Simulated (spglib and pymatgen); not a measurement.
BaPrMn2O5: one structure

Space group P4/mmm (No. 123); a = b = 4.036 Å, c = 7.942 Å, α = β = γ = 90.00°

```json
[
 {"atom": "Ba", "site": "1b", "symmetry": "4/mmm", "x": "0.0000", "y": "0.0000", "z": "0.5000"},
 {"atom": "Pr", "site": "1a", "symmetry": "4/mmm", "x": "0.0000", "y": "0.0000", "z": "0.0000"},
 {"atom": "Mn", "site": "2h", "symmetry": "4mm", "x": "0.5000", "y": "0.5000", "z": "0.2406"},
 {"atom": "O", "site": "4i", "symmetry": "2mm.", "x": "0.0000", "y": "0.5000", "z": "0.1909"},
 {"atom": "O", "site": "1d", "symmetry": "4/mmm", "x": "0.5000", "y": "0.5000", "z": "0.5000"}
]
```

Task: Which reflections appear in the electron diffraction pattern down [111]?

Result: one of each Friedel pair, out to 0.93 1/Å (kinematic intensities, thin crystal, no double diffraction; above 0.5 % of the strongest):

```tsv
hkl	g (1/Å)	d (Å)	I (%)
1 -1 0	0.350	2.854	100
1 1 -2	0.432	2.317	38
2 0 -2	0.556	1.799	2.1
0 2 -2	0.556	1.799	2.1
2 1 -3	0.671	1.491	0.9
1 2 -3	0.671	1.491	0.9
2 -2 0	0.701	1.427	78
3 -1 -2	0.823	1.215	10
1 -3 2	0.823	1.215	10
3 0 -3	0.834	1.199	0.6
0 3 -3	0.834	1.199	0.6
2 2 -4	0.863	1.159	30
3 1 -4	0.931	1.074	23
1 3 -4	0.931	1.074	23
```

The structure is the DFT-relaxed one (GGA, GGA+U or r2SCAN) of Materials Project entry mp-549776. Worked out with spglib and pymatgen to 0.01 Å.
